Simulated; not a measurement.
A series of runs on OsC (P6/mmm, 6 atoms in the cell)

```
CELL_PARAMETERS angstrom
      5.30874     0.00000     0.00000
     -2.65437     4.59750     0.00000
      0.00000     0.00000     4.28369
ATOMIC_POSITIONS crystal
  Os 0.50000 0.00000 0.00000
  Os 0.50000 0.50000 0.00000
  Os 0.00000 0.50000 0.00000
  C  0.00000 0.00000 0.00000
  C  0.33333 0.66667 0.50000
  C  0.66667 0.33333 0.50000
```

Base run A: PBE run with an electronic-structure code, self-consistent single point.

Its settings: kpoints.mp_grid.grid = 6 6 6; hamiltonian.xc = pbe; hamiltonian.pseudopotentials = {kind: paw} (the program's default PAW files); scf.occupations.method = gaussian; scf.occupations.width = 0.05 eV.

The starting cell was generated: these elements placed on a structure prototype, without a prior relaxation; it need not be a known phase or ordering of this composition. Spin polarisation is off. In the base run, with a pressure of about -33 GPa the cell is away from its equilibrium volume at this level. The program's pressure includes its estimate of the finite-basis (Pulay) stress.

ΔF is the free energy per atom less that of run A. 

| run | kpoints.mp_grid.grid, scf.occupations.width | ΔF (meV/atom) | pressure (GPa) | TS (meV/atom) | k-points |
|---|---|---|---|---|---|
| A | 6 6 6, 0.05 eV | 0.00 | -33.49 | 2.3 | 28 |
| B | 4 4 4, 0.03 eV | -33.9 | -34.28 | 0.9 | 12 |
| C | 4 4 4, 0.1 eV | -36.8 | -34.15 | 5.2 | 12 |
| D | 4 4 4, 0.3 eV | -59.4 | -33.84 | 56.3 | 12 |
| E | 5 5 5, 0.03 eV | 0.72 | -33.41 | 1.2 | 15 |
| F | 5 5 5, 0.1 eV | -4.3 | -33.25 | 9.7 | 15 |
| G | 5 5 5, 0.3 eV | -39.8 | -32.87 | 75.6 | 15 |
| H | 6 6 6, 0.03 eV | 0.77 | -33.50 | 0.9 | 28 |
| I | 6 6 6, 0.1 eV | -3.2 | -33.47 | 8.4 | 28 |
| J | 6 6 6, 0.3 eV | -37.5 | -33.04 | 74.5 | 28 |
| K | 7 7 7, 0.03 eV | 2.3 | -33.15 | 1.0 | 32 |
| L | 7 7 7, 0.1 eV | -1.76 | -33.13 | 8.9 | 32 |
| M | 7 7 7, 0.3 eV | -37.1 | -32.94 | 75.2 | 32 |

Run D against A: The free energy drops by 59.4 meV/atom and the pressure goes from -33.49 to -33.84 GPa.

Run G against A: The free energy goes down by 39.8 meV/atom and the pressure goes from -33.49 to -32.87 GPa.

Keys are those of the program.
